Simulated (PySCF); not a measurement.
Bonds broken one at a time in the series Al SH-H. Isolated molecules, 0 K electronic values unless said otherwise. One relaxed conformer stands for each flexible species; it need not be the lowest. Strings in code marks are SMILES.

The dipole moment from two functionals at the same geometries (r2SCAN-D4/def2-TZVP), both in PySCF: PBE-D3(BJ)/def2-TZVP and r2SCAN-D4/def2-TZVP. 

| species | r2SCAN-D4/def2-TZVP (D) |
|---|---|
| radical fragment (`[SH]`) | 0.91 |
| radical fragment (`[AlH2]`) | 0.46 |
| whole molecule (`[AlH3]`) | 0.00 |

Problem. What does PBE-D3(BJ)/def2-TZVP give for each?

Solution. 
- radical fragment (`[SH]`): 0.87
- radical fragment (`[AlH2]`): 0.39
- whole molecule (`[AlH3]`): 0.00
Over these rows, drawn at random from the members with no instability flagged (it was tested for open shells, ions and some series alone), PBE minus r2SCAN-D4: mean -0.04 D, from -0.07 D to 0.00 D.
